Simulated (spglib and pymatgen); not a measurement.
```
Al3Pt5
1.0
    5.42852     0.00000     0.00000
    0.00000    10.79197     0.00000
    0.00000     0.00000     3.97142
Al Pt
6 10
Cartesian
  0.99744   6.89952   1.98571
  4.43108   3.89245   1.98571
  3.71170   9.28843   1.98571
  1.71682   1.50354   1.98571
  2.71426   5.39598   0.00000
  0.00000   0.00000   0.00000
  1.58448   4.23757   1.98571
  3.84404   6.55440   1.98571
  4.29874   1.15841   1.98571
  1.12978   9.63356   1.98571
  2.33980   7.89303   0.00000
  3.08872   2.89894   0.00000
  5.05406   8.29492   0.00000
  0.37446   2.49705   0.00000
  2.71426   0.00000   0.00000
  0.00000   5.39598   0.00000
```

Task: Compute the reciprocal basis b1, b2, b3 (a_i·b_j = 2π δ_ij).

Result: rows in 1/Å:
```
1.1574  0.0000  0.0000
0.0000  0.5822  0.0000
0.0000  0.0000  1.5821
```

Zone volume 1.066 Å⁻³.

Task: How many irreducible k-points remain of a Γ-centred 8×4×11 mesh, with time reversal?

Result: 90 of 352.

Structure: Materials Project mp-1501, relaxed with DFT. Analysis: spglib and pymatgen, 0.01 Å.
